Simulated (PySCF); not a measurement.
Isomers of C2H5B. Isolated molecules, 0 K electronic values unless said otherwise. One relaxed conformer stands for each flexible species; it need not be the lowest. Strings in code marks are SMILES.

The brightest of the four lowest singlets (TDA) from two functionals at the same geometries (PBE0-D4/def2-TZVP), both in PySCF: PBE-D3(BJ)/def2-TZVP and B3LYP-D3(BJ)/def2-TZVP. B3LYP has the VWN-RPA correlation part, as in Gaussian. Excitations are Tamm–Dancoff values on a coarser integration grid. The basis has no diffuse functions, so Rydberg states are missing or too high.

```tsv
species	PBE-D3(BJ)/def2-TZVP (eV)
`B(=C\C)/[H]`	6.67
`C(B)=C`	6.14
`C=BC`	6.86
```

Task: What does B3LYP-D3(BJ)/def2-TZVP give for each?

Result: 
- `B(=C\C)/[H]`: 6.49
- `C(B)=C`: 6.25
- `C=BC`: 7.12
Over these rows, drawn at random from the members with no instability flagged (it was tested for open shells, ions and some series alone), PBE minus B3LYP-D3(BJ): mean -0.06 eV, from -0.26 eV to +0.17 eV.
